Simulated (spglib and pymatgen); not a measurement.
Simulated powder pattern, Co Kα, λ = 1.79026 Å (kinematic, ideal powder, no thermal factors, no anomalous dispersion; the 14 strongest lines at most, above 1 %, up to 2θ = 90°):

```tsv
2θ (°)	I/Imax (%)
24.91	100
40.97	24
41.78	3.4
49.25	6.3
51.10	4.6
65.34	12
66.52	1.5
68.64	1.9
74.06	4.6
75.73	5.5
80.62	1.5
81.71	3.5
88.83	3.2
```

Q: Which structure gives this pattern?
A. Sr4P2O, I4/mmm (No. 139), a = b = 4.8143 Å, c = 15.9954 Å, α = β = γ = 90.00°
B. PAuO4, C2/c (No. 15), a = 7.7580 Å, b = 5.6594 Å, c = 7.7596 Å, α = γ = 90.00°, β = 97.34°
C. AlWO4, Cmmm (No. 65), a = 6.3435 Å, b = 6.6434 Å, c = 2.8222 Å, α = β = γ = 90.00°
D. AlPO4, I-4 (No. 82), a = b = 5.0207 Å, c = 7.3782 Å, α = β = γ = 90.00°

A: D, AlPO4, I-4 (No. 82), a = b = 5.0207 Å, c = 7.3782 Å, α = β = γ = 90.00°

Other candidates: Sr4P2O, DFT-relaxed, Materials Project mp-8298; PAuO4, DFT-relaxed, Materials Project mp-1095283; AlWO4, DFT-relaxed, Materials Project mp-1182867.

Structure: Materials Project mp-7848, relaxed with DFT. Analysis: spglib and pymatgen, 0.01 Å.
